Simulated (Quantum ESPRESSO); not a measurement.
Output of a Quantum ESPRESSO run (abridged):

```
     Message from routine setup:
     using ibrav=0 with symmetry is DISCOURAGED, use correct ibrav instead
     G-vector sticks info
     --------------------
     sticks:   dense  smooth     PW     G-vecs:    dense   smooth      PW
     Sum        3523    1753    599                88775    31339    6129

     bravais-lattice index     =            0
     lattice parameter (alat)  =      12.3695  a.u.
     unit-cell volume          =     918.0515 (a.u.)^3
     number of atoms/cell      =            4
     number of atomic types    =            2
     number of electrons       =        49.00
     number of Kohn-Sham states=           30
     kinetic-energy cutoff     =      40.0000  Ry
     charge density cutoff     =     320.0000  Ry
     scf convergence threshold =      1.0E-11
     mixing beta               =       0.4000
     number of iterations used =            8  plain     mixing
     Exchange-correlation=  SLA  PW   PBX  PBC
                           (   1   4   3   4   0   0   0)

     crystal axes: (cart. coord. in units of alat)
               a(1) = (  -0.379008   0.379008   0.844219 )
               a(2) = (   0.379008  -0.379008   0.844219 )
               a(3) = (   0.379008   0.379008  -0.844219 )

     reciprocal axes: (cart. coord. in units 2 pi/alat)
               b(1) = (  0.000000  1.319233  0.592263 )
               b(2) = (  1.319233  0.000000  0.592263 )
               b(3) = (  1.319233  1.319233  0.000000 )

     ./la_pbe_v1.uspp.F.UPF
     Pseudo is Ultrasoft + core correction, Zval = 11.0
     Using radial grid of  995 points,  8 beta functions with:
     Q(r) pseudized with  8 coefficients,  rinner =    1.700   1.700   1.700
                                                       1.700   1.700   1.700
                                                       1.700

     ./pd_pbe_v1.4.uspp.F.UPF
     Pseudo is Ultrasoft + core correction, Zval = 16.0
     Using radial grid of  887 points,  6 beta functions with:
     Q(r) pseudized with  8 coefficients,  rinner =    1.130   1.130   1.130
                                                       1.130   1.130

     atomic species   valence    mass     pseudopotential
     La               11.00   138.90550     La( 1.00)
     Pd               16.00   106.42000     Pd( 1.00)

     16 Sym. Ops., with inversion, found

   Cartesian axes

     site n.     atom                  positions (alat units)
         1        La     tau(   1) = (   0.0000000   0.0000000   0.8442191  )
         2        La     tau(   2) = (   0.0000000   0.3790080   0.4221096  )
         3        La     tau(   3) = (   0.3790080   0.0000000   0.4221096  )
         4        Pd     tau(   4) = (   0.0000000   0.0000000   0.0000000  )

     number of k points=    30  Methfessel-Paxton smearing, width (Ry)=  0.0100
                       cart. coord. in units 2pi/alat
        k(    1) = (   0.0000000   0.0000000   0.0000000), wk =   0.0092593
        k(    2) = (   0.2198722   0.2198722   0.0000000), wk =   0.0370370
        k(    3) = (   0.4397445   0.4397445   0.0000000), wk =   0.0370370
   [... 27 lines left out ...]

     Dense  grid:    88775 G-vectors     FFT dimensions: (  72,  72,  72)

     Smooth grid:    31339 G-vectors     FFT dimensions: (  50,  50,  50)

     Initial potential from superposition of free atoms

     starting charge      48.4038, renormalised to      49.0000

     negative rho (up, down):  2.879E-01 0.000E+00

     Self-consistent Calculation

     iteration #  1     ecut=    40.00 Ry     beta= 0.40
     Davidson diagonalization with overlap
     ethr =  1.00E-02,  avg # of iterations =  2.0

     negative rho (up, down):  2.120E-01 0.000E+00

     total energy              =    -496.60312421 Ry
     estimated scf accuracy    <      17.33535401 Ry

     iteration #  2     ecut=    40.00 Ry     beta= 0.40
     Davidson diagonalization with overlap
     ethr =  1.00E-02,  avg # of iterations =  5.2

     negative rho (up, down):  2.270E-01 0.000E+00

     total energy              =    -506.61532969 Ry
     estimated scf accuracy    <      23.02799629 Ry

     iteration #  3     ecut=    40.00 Ry     beta= 0.40
     Davidson diagonalization with overlap
     ethr =  1.00E-02,  avg # of iterations =  2.3

     negative rho (up, down):  2.415E-01 0.000E+00

     total energy              =    -505.76665193 Ry
     estimated scf accuracy    <       5.93342349 Ry

   [... 37 blocks of this kind left out ...]

     iteration # 41     ecut=    40.00 Ry     beta= 0.40
     Davidson diagonalization with overlap
     ethr =  8.40E-13,  avg # of iterations =  1.9

     negative rho (up, down):  2.317E-01 0.000E+00

     total energy              =    -506.42809556 Ry
     estimated scf accuracy    <          2.0E-10 Ry

     iteration # 42     ecut=    40.00 Ry     beta= 0.40
     Davidson diagonalization with overlap
     ethr =  4.04E-13,  avg # of iterations =  4.9

     negative rho (up, down):  2.318E-01 0.000E+00

     End of self-consistent calculation

          k = 0.0000 0.0000 0.0000 (  3885 PWs)   bands (ev):

   -38.5793 -38.5793 -38.5097 -22.1319 -21.9340 -21.7737  -6.2579  -6.1151
    -6.1151  -5.6978  -5.6978  -5.4266  -5.1686  -5.0170  -5.0170   7.2923
     8.4756   8.5787   8.6330   8.9963   8.9963   9.5034  10.0505  10.5828
    11.1124  11.1124  12.0774  12.0774  12.3326  12.4298

          k = 0.2199 0.2199 0.0000 (  3931 PWs)   bands (ev):

   -38.5793 -38.5793 -38.5097 -22.1036 -21.9294 -21.8065  -6.3246  -6.0301
    -5.8428  -5.8213  -5.7265  -5.3471  -5.3388  -5.1982  -4.9926   7.7973
     8.6426   8.7722   8.8316   8.9209   9.0011   9.8991  10.0094  10.6859
    11.0212  11.4861  11.8148  11.8399  12.1641  12.2419

   [... 28 blocks of this kind left out ...]

     the Fermi energy is    10.9836 ev

!    total energy              =    -506.42809556 Ry
     estimated scf accuracy    <          9.1E-12 Ry
     smearing contrib. (-TS)   =      -0.00014265 Ry
     internal energy E=F+TS    =    -506.42795291 Ry

     The total energy is F=E-TS. E is the sum of the following terms:
     one-electron contribution =    -125.99328005 Ry
     hartree contribution      =      85.85982679 Ry
     xc contribution           =    -178.85910304 Ry
     ewald contribution        =    -287.43539661 Ry

     convergence has been achieved in  42 iterations

     negative rho (up, down):  2.318E-01 0.000E+00

     Forces acting on atoms (cartesian axes, Ry/au):

     atom    1 type  1   force =     0.00000000    0.00000000    0.00000000
   [... zero for the other atoms too ...]

     Total force =     0.000000     Total SCF correction =     0.000000

     negative rho (up, down):  2.318E-01 0.000E+00
          total   stress  (Ry/bohr**3)                   (kbar)     P=      -47.38
  -0.00036707   0.00000000   0.00000000          -54.00        0.00        0.00
   0.00000000  -0.00036707   0.00000000            0.00      -54.00        0.00
   0.00000000   0.00000000  -0.00023209            0.00        0.00      -34.14

   JOB DONE.
```

Reconstruct the input of this run.

Other spellings and defaults could give the same log, and not every line can be read from it. The input that was run (DFT, PBE, plane waves, GBRV 1.5 ultrasoft (PBE) pseudopotentials):

```fortran
&CONTROL
    calculation = 'scf'
    prefix = 'la3pd'
    outdir = './tmp/'
    pseudo_dir = './'
    tprnfor = .true.
    tstress = .true.
/
&SYSTEM
    ibrav = 0
    nat = 4
    ntyp = 2
    ecutwfc = 40
    ecutrho = 320
    occupations = 'smearing'
    smearing = 'mp'
    degauss = 0.0099958
/
&ELECTRONS
    conv_thr = 1.0e-11
    mixing_beta = 0.4
/
ATOMIC_SPECIES
La   138.9055  la_pbe_v1.uspp.F.UPF
Pd   106.4200  pd_pbe_v1.4.uspp.F.UPF
ATOMIC_POSITIONS {angstrom}
La    0.0000000000    0.0000000000    5.5259640000
La    0.0000000000    2.4808540000    2.7629820000
La    2.4808540000    0.0000000000    2.7629820000
Pd    0.0000000000    0.0000000000    0.0000000000
K_POINTS {automatic}
6 6 6  0 0 0
CELL_PARAMETERS {angstrom}
  -2.4808540000     2.4808540000     5.5259640000
   2.4808540000    -2.4808540000     5.5259640000
   2.4808540000     2.4808540000    -5.5259640000
```

The starting cell was generated: these elements placed on a structure prototype, without a prior relaxation; it need not be a known phase or ordering of this composition. Its lattice was rescaled by a random factor within 2.5 % of one. Spin polarisation is off. With a pressure of about -5 GPa the cell is away from its equilibrium volume at this level.
